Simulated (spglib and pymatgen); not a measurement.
LaAu₂ in Imma

Space group Imma (No. 74); a = 4.7300 Å, b = 7.4113 Å, c = 8.2773 Å, α = β = γ = 90.00°

```csv
atom,site,symmetry,x,y,z
La,4e,mm2,0.0000,0.2500,0.5165
Au,8h,m..,0.0000,0.0172,0.1656
```

In the conventional cell, repeated periodically, the Au atom at (0.0000, 0.0172, 0.1656) of the first cell is replaced by Sc; no atom relaxes.

Question: What space group results, and how do the sites split?

Answer: Monoclinic, point group m (order 2, from 8), Pearson symbol mP12. Geometry alone; nothing is said of energy. Sites in one of the equivalent settings:

Space group Pm (No. 6); a = 7.4113 Å, b = 4.7300 Å, c = 8.2773 Å, α = β = γ = 90.00°

```
atom  site  symmetry       x       y       z
----  ----  --------  ------  ------  ------
La      1a         m  0.7500  0.0000  0.4835
La      1a         m  0.2500  0.0000  0.5165
Au      1b         m  0.0172  0.5000  0.3344
Au      1b         m  0.9828  0.5000  0.6656
Au      1a         m  0.9828  0.0000  0.8344
Sc      1a         m  0.0172  0.0000  0.1656
La      1b         m  0.2500  0.5000  0.9835
La      1b         m  0.7500  0.5000  0.0165
Au      1a         m  0.5172  0.0000  0.8344
Au      1a         m  0.4828  0.0000  0.1656
Au      1b         m  0.4828  0.5000  0.3344
Au      1b         m  0.5172  0.5000  0.6656
```

Coordinates from mp-1072087 of the Materials Project (computed, not measured). By spglib and pymatgen, symprec 0.01 Å.
